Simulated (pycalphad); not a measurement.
## Effect of Mn content in Ti-Mn

Source of the numbers: pycalphad with the COST 507 light-alloy database (1999); pressure 1 atm. The data set is of 1999 and partly superseded. Amounts are mole fractions of atoms.

Q: One of these alloys has its liquidus at 1902 K, its solidus at 1852 K, and holds HCP_A3 0.51, BCC_A2 0.49 at 1030 K. Which?
A. Ti-40.19Mn (wt.%)
B. Ti-27.27Mn (wt.%)
C. Ti-7.006Mn (wt.%)
D. Ti-13.88Mn (wt.%)
E. Ti-52.68Mn (wt.%)
F. Ti-3.519Mn (wt.%)

A: F, Ti-3.519Mn (wt.%). The others: Ti-7.006Mn (wt.%), liquidus 1862, solidus 1772; Ti-13.88Mn (wt.%), liquidus 1781, solidus 1645; Ti-27.27Mn (wt.%), liquidus 1614, solidus 1492; Ti-40.19Mn (wt.%), liquidus 1465, solidus 1456; Ti-52.68Mn (wt.%), liquidus 1545, solidus 1456

BCC_A2 is bcc; HCP_A3 is hcp.
